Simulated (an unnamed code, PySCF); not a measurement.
Caution: the highest occupied level lies above zero, so the state may not be bound. This triplet is an excited state, 1.86 eV above the relaxed singlet at the level frozen-core CCSD(T)/aug-cc-pVTZ // PBE0-D3(BJ)/def2-TZVPD (unnamed code).

Cartesian coordinates (Å):
```xyz
4

O     -0.9873     0.1170     0.3917
Al     0.5769     0.6144    -0.2601
F      1.8981    -0.3862     0.1494
H     -1.4877    -0.3451    -0.2809
```
Charge -1, spin multiplicity 3.

Q: Estimate the total energy and highest occupied spin orbital that PBE-D3(BJ)/def2-TZVPD // PBE0-D3(BJ)/def2-TZVPD (PySCF) returns for this input.

A: 
| Property | Result |
|---|---|
| total energy | -11373.31 eV |
| highest occupied spin orbital | 2.48 eV |
